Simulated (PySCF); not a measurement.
Isomers of C3H4O. All species are isolated molecules in the gas phase. One relaxed conformer stands for each flexible species; it need not be the lowest. Strings in code marks are SMILES.

The four lowest singlet excitations (Tamm–Dancoff). The numbers are results of M06-2X/def2-TZVP in PySCF, not measurements. Excitations are Tamm–Dancoff values on a coarser integration grid. The basis has no diffuse functions, so Rydberg states are missing or too high.

```csv
state,energy (eV),wavelength (nm),oscillator strength
S1,4.55,272,0.000
S2,6.77,183,0.000
S3,7.16,173,0.000
S4,7.40,167,0.028
```

Q: Identify which member gives these states.
A. `CC=C=O`
B. `CC1=CO1`
C. `C=C=CO`
D. `C1[C@@H]2O[C@H]12`

A: C, `C=C=CO`
